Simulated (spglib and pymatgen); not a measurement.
A powder of Gd2BiO2 is tetragonal.

Simulated powder pattern, Cu Kα, λ = 1.54184 Å (kinematic, ideal powder, no thermal factors, no anomalous dispersion; the 18 strongest lines at most, above 1 %, up to 2θ = 90°):

```csv
2θ (°),I/Imax (%)
23.66,1.7
30.15,100
32.36,36
35.01,1.9
39.68,11
46.42,17
52.10,25
56.35,35
62.68,12
66.17,11
67.75,5.6
75.91,7.4
77.10,6.5
81.47,5.7
84.64,11
85.49,1.5
```

**Question.** Index the lines and give the lattice centring and cell parameters.

**Answer.** Centring I, a = 3.9120 Å, b = 3.9120 Å, c = 13.6303 Å, α = 90.00°, β = 90.00°, γ = 90.00°. Lines: 23.66° (101), 30.15° (103), 32.36° (110), 35.01° (112), 39.68° (006), 46.42° (200), 52.10° (116), 56.35° (213), 62.68° (206), 66.17° (109), 67.75° (220), 75.91° (303), 77.10° (310), 81.47° (226), 84.64° (219), 85.49° (0 0 12). The structure behind the pattern has space group I4/mmm (No. 139); the lines alone need not fix it.

Coordinates from mp-1070662 of the Materials Project (computed, not measured). Analysis: spglib and pymatgen, 0.01 Å.
